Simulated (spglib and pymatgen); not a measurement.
**LiGdSe$_{2}$ in R-3m**

Space group R-3m, hexagonal axes (No. 166); a = b = 4.1035 Å, c = 19.3884 Å, α = β = 90.00°, γ = 120.00°

```tsv
atom	site	symmetry	x	y	z
Li	3b	-3m	0.0000	0.0000	0.5000
Gd	3a	-3m	0.0000	0.0000	0.0000
Se	6c	3m	0.0000	0.0000	0.2484
```

Problem. Expand the sites to the full conventional cell.

Solution. 12 atoms, in fractional coordinates:

```json
[
 {"atom": "Li", "x": "0.0000", "y": "0.0000", "z": "0.5000"},
 {"atom": "Li", "x": "0.3333", "y": "0.6667", "z": "0.1667"},
 {"atom": "Li", "x": "0.6667", "y": "0.3333", "z": "0.8333"},
 {"atom": "Gd", "x": "0.0000", "y": "0.0000", "z": "0.0000"},
 {"atom": "Gd", "x": "0.3333", "y": "0.6667", "z": "0.6667"},
 {"atom": "Gd", "x": "0.6667", "y": "0.3333", "z": "0.3333"},
 {"atom": "Se", "x": "0.0000", "y": "0.0000", "z": "0.2484"},
 {"atom": "Se", "x": "0.0000", "y": "0.0000", "z": "0.7516"},
 {"atom": "Se", "x": "0.3333", "y": "0.6667", "z": "0.4183"},
 {"atom": "Se", "x": "0.3333", "y": "0.6667", "z": "0.9151"},
 {"atom": "Se", "x": "0.6667", "y": "0.3333", "z": "0.0849"},
 {"atom": "Se", "x": "0.6667", "y": "0.3333", "z": "0.5817"}
]
```

Structure: Materials Project mp-15792, relaxed with DFT. Analysis: spglib and pymatgen, 0.01 Å.
